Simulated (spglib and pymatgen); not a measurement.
## Cs$_{2}$KTlCl$_{6}$ structure problem

Space group Fm-3m (No. 225); a = b = c = 11.291 Å, α = β = γ = 90.00°

```
atom  site  symmetry       x       y       z
----  ----  --------  ------  ------  ------
K       4b      m-3m  0.5000  0.5000  0.5000
Cs      8c      -43m  0.2500  0.2500  0.2500
Tl      4a      m-3m  0.0000  0.0000  0.0000
Cl     24e      4m.m  0.0000  0.0000  0.2325
```

### Question
List the strongest reflections for Co Kα radiation (λ = 1.79026 Å).

### Answer
Simulated powder pattern, Co Kα, λ = 1.79026 Å (kinematic, ideal powder, no thermal factors, no anomalous dispersion; the 30 strongest lines at most, above 1 %, up to 2θ = 90°):

```json
[
 {"2θ (°)": "15.79", "d (Å)": "6.519", "I/Imax (%)": "37", "hkl": "(111)"},
 {"2θ (°)": "18.25", "d (Å)": "5.645", "I/Imax (%)": "2.3", "hkl": "(200)"},
 {"2θ (°)": "25.92", "d (Å)": "3.992", "I/Imax (%)": "100", "hkl": "(220)"},
 {"2θ (°)": "30.49", "d (Å)": "3.404", "I/Imax (%)": "16", "hkl": "(311)"},
 {"2θ (°)": "31.88", "d (Å)": "3.259", "I/Imax (%)": "12", "hkl": "(222)"},
 {"2θ (°)": "36.98", "d (Å)": "2.823", "I/Imax (%)": "56", "hkl": "(400)"},
 {"2θ (°)": "40.43", "d (Å)": "2.590", "I/Imax (%)": "5.2", "hkl": "(331)"},
 {"2θ (°)": "45.71", "d (Å)": "2.305", "I/Imax (%)": "45", "hkl": "(422)"},
 {"2θ (°)": "48.65", "d (Å)": "2.173", "I/Imax (%)": "10", "hkl": "(511)+(333)"},
 {"2θ (°)": "53.29", "d (Å)": "1.996", "I/Imax (%)": "37", "hkl": "(440)"},
 {"2θ (°)": "55.94", "d (Å)": "1.909", "I/Imax (%)": "9.6", "hkl": "(531)"},
 {"2θ (°)": "60.19", "d (Å)": "1.785", "I/Imax (%)": "22", "hkl": "(620)"},
 {"2θ (°)": "62.65", "d (Å)": "1.722", "I/Imax (%)": "2.5", "hkl": "(533)"},
 {"2θ (°)": "63.45", "d (Å)": "1.702", "I/Imax (%)": "3.4", "hkl": "(622)"},
 {"2θ (°)": "66.63", "d (Å)": "1.630", "I/Imax (%)": "12", "hkl": "(444)"},
 {"2θ (°)": "68.97", "d (Å)": "1.581", "I/Imax (%)": "5.9", "hkl": "(551)+(711)"},
 {"2θ (°)": "72.78", "d (Å)": "1.509", "I/Imax (%)": "25", "hkl": "(642)"},
 {"2θ (°)": "75.03", "d (Å)": "1.470", "I/Imax (%)": "4.3", "hkl": "(553)+(731)"},
 {"2θ (°)": "78.73", "d (Å)": "1.411", "I/Imax (%)": "5.8", "hkl": "(800)"},
 {"2θ (°)": "84.55", "d (Å)": "1.331", "I/Imax (%)": "13", "hkl": "(822)+(660)"},
 {"2θ (°)": "86.72", "d (Å)": "1.304", "I/Imax (%)": "3.5", "hkl": "(751)+(555)"},
 {"2θ (°)": "87.44", "d (Å)": "1.295", "I/Imax (%)": "1.3", "hkl": "(662)"}
]
```

The structure is the DFT-relaxed one (GGA, GGA+U or r2SCAN) of Materials Project entry mp-1113029. By spglib and pymatgen, symprec 0.01 Å.
